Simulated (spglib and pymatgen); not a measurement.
Given:

```xyz
10
Lattice="7.2626 0.0000 0.0000 -3.6313 6.2896 0.0000 0.0000 0.0000 6.4491" Properties=species:S:1:pos:R:3 pbc="T T T"
Ba     3.6313     2.0965     1.6123
Ba     0.0000     4.1931     4.8368
Zr     0.0000     0.0000     0.0000
Zr     0.0000     0.0000     3.2246
Se     3.6313     4.1188     4.8368
Se     0.0000     2.1708     1.6123
Se    -1.7513     5.2042     1.6123
Se     5.3827     1.0854     4.8368
Se     1.8800     1.0854     4.8368
Se     1.7513     5.2042     1.6123
```

### Question
Determine the space group and list the independent atoms.

### Answer
Hexagonal, point group 6/mmm, Pearson symbol hP10; the primitive cell holds 10 atoms. Sites, in one of the equivalent choices of origin:

Space group P6₃/mmc (No. 194); a = b = 7.2626 Å, c = 6.4491 Å, α = β = 90.00°, γ = 120.00°

```json
[
 {"atom": "Ba", "site": "2d", "symmetry": "-6m2", "x": "0.6667", "y": "0.3333", "z": "0.2500"},
 {"atom": "Zr", "site": "2a", "symmetry": "-3m.", "x": "0.0000", "y": "0.0000", "z": "0.0000"},
 {"atom": "Se", "site": "6h", "symmetry": "mm2", "x": "0.1726", "y": "0.3451", "z": "0.2500"}
]
```

The structure is the DFT-relaxed one (GGA, GGA+U or r2SCAN) of Materials Project entry mp-1079300. (spglib and pymatgen; tolerance 0.01 Å.)
